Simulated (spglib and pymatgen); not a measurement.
Space group P2₁/c (No. 14); a = 6.470 Å, b = 7.033 Å, c = 8.200 Å, α = γ = 90.00°, β = 126.28°

```csv
atom,site,symmetry,x,y,z
Ce,4e,1,0.1841,0.1585,0.2844
P,4e,1,0.6929,0.1625,0.3048
O,4e,1,0.4188,0.2133,0.1275
O,4e,1,0.3326,0.6052,0.0268
O,4e,1,0.1922,0.5056,0.2492
O,4e,1,0.1163,0.8305,0.1177
```

Which reflections appear in the electron diffraction pattern down [211]?

one of each Friedel pair, out to 0.73 1/Å (kinematic intensities, thin crystal, no double diffraction; above 0.5 % of the strongest):

```json
[
 {"hkl": "0 1 -1", "g (1/Å)": "0.208", "d (Å)": "4.817", "I (%)": "10"},
 {"hkl": "1 -1 -1", "g (1/Å)": "0.213", "d (Å)": "4.686", "I (%)": "12"},
 {"hkl": "1 0 -2", "g (1/Å)": "0.244", "d (Å)": "4.094", "I (%)": "14"},
 {"hkl": "2 -1 -3", "g (1/Å)": "0.409", "d (Å)": "2.445", "I (%)": "15"},
 {"hkl": "0 2 -2", "g (1/Å)": "0.415", "d (Å)": "2.408", "I (%)": "8.7"},
 {"hkl": "2 0 -4", "g (1/Å)": "0.488", "d (Å)": "2.047", "I (%)": "0.9"},
 {"hkl": "1 -3 1", "g (1/Å)": "0.525", "d (Å)": "1.904", "I (%)": "33"},
 {"hkl": "2 -3 -1", "g (1/Å)": "0.532", "d (Å)": "1.879", "I (%)": "100"},
 {"hkl": "1 2 -4", "g (1/Å)": "0.589", "d (Å)": "1.699", "I (%)": "2.1"},
 {"hkl": "0 3 -3", "g (1/Å)": "0.623", "d (Å)": "1.606", "I (%)": "11"},
 {"hkl": "2 1 -5", "g (1/Å)": "0.629", "d (Å)": "1.589", "I (%)": "12"},
 {"hkl": "3 -1 -5", "g (1/Å)": "0.639", "d (Å)": "1.565", "I (%)": "0.8"},
 {"hkl": "3 -3 -3", "g (1/Å)": "0.640", "d (Å)": "1.562", "I (%)": "1.4"},
 {"hkl": "2 -4 0", "g (1/Å)": "0.686", "d (Å)": "1.458", "I (%)": "9.2"},
 {"hkl": "3 0 -6", "g (1/Å)": "0.733", "d (Å)": "1.365", "I (%)": "5.9"},
 {"hkl": "3 -4 -2", "g (1/Å)": "0.735", "d (Å)": "1.361", "I (%)": "3.5"}
]
```

The structure is the DFT-relaxed one (GGA, GGA+U or r2SCAN) of Materials Project entry mp-4136. Worked out with spglib and pymatgen to 0.01 Å.
